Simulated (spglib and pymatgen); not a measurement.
# Na3TiF6 in P2₁/c

Space group P2₁/c (No. 14); a = 5.5009 Å, b = 5.6862 Å, c = 9.5861 Å, α = 90.00°, β = 123.93°, γ = 90.00°

```csv
atom,site,symmetry,x,y,z
Na,2d,-1,0.5000,0.0000,0.5000
Na,4e,1,0.7272,0.0605,0.2419
Ti,2a,-1,0.0000,0.0000,0.0000
F,4e,1,0.2488,0.2809,0.0780
F,4e,1,0.1076,0.9350,0.2335
F,4e,1,0.3522,0.8244,0.0549
```

Task: Do the factor-group analysis of the Γ-point phonons.

Result: Point group 2/m, 20 atoms in the primitive cell, 60 modes. Γ = 12Ag + 12Bg + 18Au + 18Bu. Acoustic: Au + 2Bu. IR active: 17Au + 16Bu. Raman active: 12Ag + 12Bg. Silent: none. (Labels as in phonopy's character tables, standard setting.)

Coordinates from mp-1210257 of the Materials Project (computed, not measured). Analysis: spglib and pymatgen, 0.01 Å.
